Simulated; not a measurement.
# LaGaB in the AlB2 type: Migdal–Eliashberg transition temperature, part 3 of 3

Aim: the phonon-mediated transition temperature of LaGaB in the AlB2 type at ambient pressure, over a range of μ*. The cell shown first is a relaxed one, from steps not shown here.

DFT PBE, scalar-relativistic, plane waves, PAW; PAW set soft_1.

So far, log mean phonon energy ħω_log (meV): step 2 (resistivity: q 3×3×2, k 6×6×6, scattering 12×12×8) 14.9; step 3 (scattering mesh 18×18×12) 14.9.

The structure was built from a prototype and need not be the compound's stable phase.

## 4. Coupling and resistivity: q 3×3×2, k 9×9×6, scattering 12×12×12

The next rung changes the k mesh of the density and its response; the scattering mesh, which samples the Fermi surface.

The input, input.yaml:

```yaml
crystal:
  lattice:
    - [3.8443095455, 0.0, 0.0]
    - [-1.9221547727, 3.3292697264, 0.0]
    - [0.0, 0.0, 4.4381497658]
  atoms:
    - { symbol: La, position: [0.0, 0.0, 0.0] }
    - { symbol: B, position: [0.3333333333, 0.6666666667, 0.5] }
    - { symbol: Ga, position: [0.6666666667, 0.3333333333, 0.5] }
kpoints:
  mp_grid: { grid: [9, 9, 6] }
hamiltonian:
  xc: pbe
  pseudopotentials: { kind: paw, paw: { folder: soft_1 } }
scf:
  occupations: { method: methfessel_paxton, width: 0.2 }
output:
  eigenvalues: true
phonons:
  method: dfpt
  qmesh: [3, 3, 2]
  temperatures: { t_max: 1000, t_step: 50 }
  qpath:
    path:
      - [[0.0, 0.0, 0.0], [0.5, 0.0, 0.0], [0.33333333, 0.33333333, 0.0], [0.0, 0.0, 0.0], [0.0, 0.0, 0.5], [0.5, 0.0, 0.5], [0.33333333, 0.33333333, 0.5], [0.0, 0.0, 0.5]]
      - [[0.5, 0.0, 0.5], [0.5, 0.0, 0.0]]
      - [[0.33333333, 0.33333333, 0.5], [0.33333333, 0.33333333, 0.0]]
    npoints: 10
  electrical_resistivity:
    mesh: [12, 12, 12]
    temperatures: [20.0, 50.0, 77.0, 100.0, 150.0, 200.0, 300.0, 400.0, 600.0, 800.0]
  superconductivity: { mesh: [12, 12, 12] }
```

Started as:

```
$ dft run input.yaml --threads 4 --pin off --max-ram 12288MiB --backend cpu --events-out ev --progress --plain --runs-dir out
```

Numbers of over 12 decimals in the logs are rounded to 6 here.

The log of the run:

```text
[...]
Crystal: 3 atoms, lattice volume = 56.803 Å³
Basis set: ecut = 420 eV, 1119 PW (Γ), exchange–correlation on 54×54×60 points (8 copies of the dense FFT grid, shifted against one another)
Bands: 18, of which v1, the nominal top of the filled ones, is band 14 counted from 1 (13 counted from 0)
Symmetry: 12 space group operations
k-points: 48 of 486 (time reversal used)
[...]
SCF iter   1: F=—  HF=-10190.800948 eV  |F-HF|=—  |Δ(HF+E_count)|=         —  Δρ=4.99e-2  dr2=2.03e0  ethr=3.10e-3  ⟨swp⟩=4.0  Hψ=3436  notcnv=0
[...]
SCF iter  13: F=-10190.169714 eV  HF=-10190.169714 eV  |F-HF|=1.82e-12  |Δ(HF+E_count)|=  1.09e-11  S|Δr|=    0.00e0  Δρ=3.47e-8  dr2=8.35e-13  ethr=1.00e-12  ⟨swp⟩=5.1  Hψ=3539  notcnv=0
SCF 1 converged in 13 iterations: F = -10190.169714 eV  dr2 = 8.35e-13
[...]
SCF iter   1: F=—  HF=-10190.800948 eV  |F-HF|=—  |Δ(HF+E_count)|=         —  Δρ=4.99e-2  dr2=2.03e0  ethr=3.10e-3  ⟨swp⟩=4.0  Hψ=3436  notcnv=0
[...]
SCF iter  13: F=-10190.169714 eV  HF=-10190.169714 eV  |F-HF|=3.64e-12  |Δ(HF+E_count)|=  1.09e-11  S|Δr|=    0.00e0  Δρ=3.46e-8  dr2=8.48e-13  ethr=1.00e-12  ⟨swp⟩=3.0  Hψ=1898  notcnv=0
SCF 2 converged in 13 iterations: F = -10190.169714 eV  dr2 = 8.48e-13
[...]
SCF converged after 13 iterations
[...]
Free energy (F): -10190.169714 eV
[...]
Internal energy: -10190.173165 eV  (E = F + TS)
E sigma→0 (E₀):  -10190.170577 eV
Entropy (-TS):   0.003451 eV (1.150 meV/atom)
Fermi energy:    11.148854 eV
[...]
--- Band table (eV; the first three rows and the last of 48) ---
  k-point 0: bands = [... 10 lower, 10.6443, 10.6655, 10.7836, 10.7836, 12.5305, 13.5809, 13.5809, 13.7371]
  k-point 1: bands = [... 10 lower, 9.4334, 10.9133, 10.9133, 11.6808, 12.6322, 13.5356, 13.5356, 13.6966]
  k-point 2: bands = [... 10 lower, 8.2245, 11.2322, 11.2322, 12.5979, 12.9271, 13.3526, 13.3526, 13.5337]
  k-point 47: bands = [... 10 lower, 4.8891, 9.1299, 10.7946, 11.0668, 13.5069, 13.7179, 13.7418, 13.7985]
[...]
ASR residual: 2.552e-5 → 0.000e0 eV/Å²; symmetrization residual: 7.077e-8 eV/Å²
  ASR residual per site (eV/Å²): 1.35e-5 2.55e-5 1.48e-5
  Γ frequencies (cm⁻¹): 0.00 0.00 0.00 151.05 151.48 151.48 216.44 443.20 443.20
--- Phonons (arbitrary-q DFPT): 6 irreducible q on the 3×3×2 mesh ---
[...]
interpolated dispersion: 93 rows × 9 modes
[...]
--- Electrical resistivity: potentials and phonons of a 3×3×2 supercell ---
[...]
at the Fermi level of each mesh (of a tensor a third of its trace):
[...]
12×12×12                     1.0936              4.3534    1.0397    1.0716          14.763
          6×6×6                     1.1074              3.7353    1.0465    1.0823          14.358
          3×3×3                     3.9614              4.7658    3.0797    3.1577          14.327
  resistivity on the deck's mesh, µΩ·cm:
[...]
20.00     1.4554e-1              no     1.2523e-1     1.2523e-1     1.8616e-1       2.9721e-1         1.4871e-1
     50.00      4.0571e0              no      3.6910e0      3.6910e0      4.7894e0        4.8721e0          3.9826e0
     77.00      1.0167e1              no      9.3096e0      9.3096e0      1.1883e1        1.1100e1          9.9522e0
    100.00      1.5878e1              no      1.4535e1      1.4535e1      1.8564e1        1.6792e1          1.5545e1
    150.00      2.8470e1              no      2.6062e1      2.6062e1      3.3284e1        2.9367e1          2.7890e1
    200.00      4.0944e1              no      3.7519e1      3.7519e1      4.7795e1        4.1901e1          4.0118e1
    300.00      6.5351e1              no      5.9995e1      5.9995e1      7.6063e1        6.6614e1          6.4016e1
    400.00      8.9164e1              no      8.1987e1      8.1987e1      1.0352e2        9.0972e1          8.7303e1
    600.00      1.3544e2              no      1.2487e2      1.2487e2      1.5660e2        1.3918e2          1.3244e2
    800.00      1.7985e2              no      1.6584e2      1.6584e2      2.0786e2        1.8707e2          1.7558e2
[...]
not converged in the mesh (λ_tr; the resistivity at 20 K by 65.88 %; the resistivity at 50 K by 60.60 %; the resistivity at 77 K by 56.23 %; the resistivity at 100 K by 53.47 %; the resistivity at 150 K by 48.45 %; the resistivity at 200 K by 44.26 %; the resistivity at 300 K by 38.13 %; the resistivity at 400 K by 34.05 %; the resistivity at 600 K by 28.99 %; the resistivity at 800 K by 26.18 %): between neighbour [...]
  vibrations of 18 cells: unjudged by the run; compare a larger repeat
[...]
--- Superconductivity: potentials and phonons of a 3×3×2 supercell ---
           mesh         λ    ħω_log (meV)  μ* declared at (meV)
       12×12×12    1.0397          14.763               21.266
          6×6×6    1.0465          14.358               20.642
          3×3×3    3.0797          14.327               20.617
  λ by the species' shares of the modes' patterns: La 0.5272, B 0.2353, Ga 0.2772
[...]
0.08     13.809        15.030        14.041        14.137        14.106        14.083         14.110
      0.10     12.649        13.655        12.581        12.657        12.645        12.616         12.639
      0.12     11.507        12.336        11.204        11.266        11.268        11.237         11.256
      0.13     10.944        11.697        10.546        10.603        10.611        10.581         10.598
      0.14     10.388        11.070         9.910         9.963         9.976         9.947          9.961
      0.16      9.296         9.857         8.702         8.749         8.768         8.744          8.754
      0.20      7.220         7.591         6.542         6.587         6.611         6.603          6.606
[...]
converged in the mesh: between neighbouring meshes, the two finest first, λ moves by 0.65 % and 194.28 % and the anisotropic transition temperature over the full bandwidth at μ* = 0.13 by 1.92 % and 204.34 %; converged means that the two finest part by at most 2.00 % and 5.00 %
  vibrations of 18 cells: unjudged by the run; compare a larger repeat
[...]
```

The job ended after 5.8 min (4 threads of Arm Neoverse V2, shared host; peak memory 3.2 GiB; 23 min of CPU time).

This step gave:

* zero point energy: 0.1169 eV/cell
* highest frequency, solved or plainly interpolated: 483 cm⁻¹
* Debye temperature (second moment): 466 K
* resistivity at 300 K: 65.35 μΩ cm, mean of the axes
* coupling constant λ: 1.04
* density of states at the Fermi level: 1.094 states/eV a spin and cell
* log mean phonon energy ħω_log: 14.76 meV
* transport coupling constant λ_tr: 1.052, 1.052, 1.111 (xx, yy, zz)
* Drude plasma energy: 4.486, 4.486, 4.074 eV (xx, yy, zz)
* resistivity times mean free path: 11.26, 11.26, 13.66 × 10⁻¹⁶ Ω m² (xx, yy, zz)
* second-moment phonon energy ħω₂: 21.27 meV

Transition temperatures:

```
  μ*  McMillan Tc (K)  Allen–Dynes Tc (K)  isotropic Fermi-surface Tc (K)  isotropic full bandwidth Tc (K)  anisotropic Fermi-surface Tc (K)  anisotropic full bandwidth Tc (K)  anisotropic narrow window Tc (K)
0.08             13.8                  15                              14                             14.1                              14.1                               14.1                              14.1
 0.1             12.6                13.7                            12.6                             12.7                              12.6                               12.6                              12.6
0.12             11.5                12.3                            11.2                             11.3                              11.3                               11.2                              11.3
0.13             10.9                11.7                            10.5                             10.6                              10.6                               10.6                              10.6
0.14             10.4                11.1                            9.91                             9.96                              9.98                               9.95                              9.96
0.16              9.3                9.86                             8.7                             8.75                              8.77                               8.74                              8.75
 0.2             7.22                7.59                            6.54                             6.59                              6.61                                6.6                              6.61
```

The Eliashberg function α²F has structure finer than the step of the table below, so its rows give means over 1 meV, whole bins alone (the curve runs from 0.233 to 59.4 meV). Peaks (meV: height): α²F 8.6: 0.791, 9.6: 0.739, 12.8: 0.764, 18.9: 0.653, 24.9: 1.30, 53.9: 1.14, 58.5: 0.512; α²F tr 8.6: 0.752, 9.6: 0.65, 12.4: 0.753, 18.9: 0.757, 24.9: 1.27, 53.9: 1.30, 58.5: 0.480.

Table of Eliashberg function α²F by phonon energy; means over each step:

```
phonon energy (meV)      α²F   α²F tr
                  2   8.4e-5   2.0e-5
                  3   5.3e-4   1.7e-4
                  4  0.00186   9.6e-4
                  5  0.00470  0.00331
                  6   0.0139   0.0123
                  7   0.0547   0.0566
                  8    0.371    0.375
                  9    0.652    0.596
                 10    0.489    0.465
                 11    0.403    0.428
                 12    0.559    0.595
                 13    0.464    0.441
                 14   0.0548   0.0536
                 15   0.0223   0.0234
                 16   0.0566   0.0665
                 17    0.162    0.191
                 18    0.353    0.418
                 19    0.541    0.629
                 20    0.188    0.229
                 21    0.119    0.147
                 22    0.187    0.224
                 23    0.303    0.353
                 24    0.552    0.602
                 25     1.10     1.10
                 26    0.386    0.402
                 27  0.00247  0.00327
                 28        0        0
                 29        0        0
                 30        0        0
                 31        0        0
                 32        0        0
                 33        0        0
                 34        0        0
                 35        0        0
                 36        0        0
                 37        0        0
                 38        0        0
                 39        0        0
                 40        0        0
                 41        0        0
                 42        0        0
                 43        0        0
                 44        0        0
                 45        0        0
                 46        0        0
                 47        0        0
                 48        0        0
                 49        0        0
                 50        0        0
                 51        0        0
                 52  0.00814   0.0108
                 53    0.215    0.226
                 54    0.699    0.764
                 55    0.171    0.181
                 56   0.0940    0.102
                 57    0.161    0.166
                 58    0.332    0.331
```

The Eliashberg function α²F has structure finer than the step of the table below, so its rows give means over 2 meV, whole bins alone (the curve runs from 0.233 to 59.4 meV). Peaks (meV: height): α²F 8.6: 0.791, 12.8: 0.764, 24.9: 1.30, 53.9: 1.14; La 8.6: 0.543, 9.6: 0.591, 11.0: 0.421, 12.8: 0.727; B 24.9: 0.875, 53.9: 1.06, 58.5: 0.502; Ga 8.6: 0.239, 18.9: 0.469, 24.9: 0.337, 53.9: 0.0723.

Table of Eliashberg function α²F by phonon energy; means over each step:

```
phonon energy (meV)      α²F       La        B       Ga
                  2   1.2e-4   7.9e-5        0   3.3e-5
                  4  0.00201  0.00136   6.6e-5   5.9e-4
                  6   0.0166   0.0116   4.5e-4  0.00458
                  8    0.369    0.247  0.00688    0.115
                 10    0.513    0.411  0.00359   0.0985
                 12    0.531    0.485  0.00894   0.0373
                 14    0.109   0.0925  0.00475   0.0113
                 16   0.0618   0.0196   0.0149   0.0273
                 18    0.366   0.0768   0.0667    0.223
                 20    0.253   0.0483   0.0218    0.183
                 22    0.190   0.0159   0.0870   0.0868
                 24    0.621   0.0412    0.395    0.185
                 26    0.488   0.0332    0.333    0.122
                 28   1.4e-5        0        0   6.9e-6
                 30        0        0        0        0
                 32        0        0        0        0
                 34        0        0        0        0
                 36        0        0        0        0
                 38        0        0        0        0
                 40        0        0        0        0
                 42        0        0        0        0
                 44        0        0        0        0
                 46        0        0        0        0
                 48        0        0        0        0
                 50        0        0        0        0
                 52   0.0238   6.1e-5   0.0231   7.4e-4
                 54    0.498   4.5e-4    0.464   0.0331
                 56    0.108   1.0e-4    0.101  0.00728
                 58    0.310   1.8e-4    0.302  0.00763
```

Anisotropic full-bandwidth solution, weighted at the Fermi level. Gaps:

```
 mu*  T (K)  mean gap (meV)  5 % (meV)  95 % (meV)  mean Z
 0.1   3.15            2.14       2.01        2.29    2.01
 0.1   6.31            2.06       1.94         2.2    2.01
 0.1   9.46            1.69       1.59        1.81    2.02
 0.1   11.4            1.16       1.09        1.24    2.04
0.13   2.65            1.76       1.64        1.89    2.02
0.13   5.29            1.69       1.58        1.82    2.02
0.13   7.94            1.39        1.3        1.49    2.03
0.13   9.52           0.948      0.886        1.02    2.04
0.16   2.19            1.42       1.31        1.54    2.03
0.16   4.37            1.37       1.26        1.48    2.03
0.16   6.56            1.12       1.03        1.21    2.03
0.16   7.87           0.765      0.705       0.829    2.04
```

The dTc/da2F by phonon energy:

```
phonon energy (meV)  dTc/da2F (K/meV)
                2.5                 -
                5.0              3.10
                7.5              3.23
               10.0              3.09
               12.5              2.88
               15.0              2.66
               17.5              2.45
               20.0              2.27
               22.5              2.10
               25.0              1.95
               27.5              1.81
               30.0              1.69
               32.5              1.59
               35.0              1.49
               37.5              1.40
               40.0              1.32
               42.5              1.24
               45.0              1.18
               47.5              1.12
               50.0              1.06
               52.5              1.01
               55.0             0.959
               57.5             0.915
```

The share of the Fermi-level states by lambda of a state:

```
lambda of a state  share of the Fermi-level states
            0.781                           1.0e-4
            0.800                                0
            0.818                           1.0e-4
            0.837                           5.0e-4
            0.856                           0.0094
            0.874                           0.0234
            0.893                           0.0069
            0.912                           0.0041
            0.930                           0.0016
            0.949                           0.0533
            0.968                           0.0489
            0.986                           0.0153
            1.010                           0.0921
            1.020                            0.186
            1.040                            0.232
            1.060                            0.099
            1.080                           0.0517
            1.100                           0.0538
            1.120                           0.0378
            1.140                           0.0176
            1.150                           0.0267
            1.170                            0.013
            1.190                           0.0266
            1.210                           2.0e-4
```

## 5. Outcome

- meshes: q 3×3×2, k 9×9×6, scattering 12×12×12
- coupling constant λ: 1.04
- log mean phonon energy ħω_log: 14.8 meV
- Allen–Dynes Tc at μ* = 0.1: 13.7 K
- Allen–Dynes Tc at μ* = 0.13: 11.7 K
- anisotropic Eliashberg Tc at μ* = 0.1: 12.6 K
- anisotropic Eliashberg Tc at μ* = 0.13: 10.6 K

In words: In the last run (PBE, q 3×3×2, k 9×9×6, scattering 12×12×12), with λ = 1.0 and ħω_log = 14.8 meV, Tc at μ* = 0.13 is 11 K by McMillan's formula, 12 K by Allen and Dynes's and 11 K by the anisotropic Eliashberg equations. Raising μ* from 0.10 to 0.16 lowers the Allen–Dynes value from 14 to 9.9 K. The mean gap at a quarter of Tc gives 2Δ/k_B Tc = 3.85, against 3.53 in weak-coupling theory. The run's transport test calls it not converged in the mesh; ρ(300 K) moves by 38 % in the component that moves most. Over the runs, λ takes the values 0.982, 0.987 and 1.04, in the order shown. The structure is a hand-built model. The compound is a prototype filled by a generator; whether it can be made, and whether it orders so, was not tested. μ* is a typed number, phonons are harmonic, and spin fluctuations are left out; at μ* = 0.13 McMillan's formula turns 1 % in λ into about 1.7 % in Tc.

[Logs are printed without paths, hosts, clocks, repeated set-up lines and the standing remarks that a program may print on its own settings, such as how far it seeks lower states.]

[Hosts, paths, dates, database ids (printed as entryN), source tags and the programs' standing remarks are cut or masked in the printed files.]
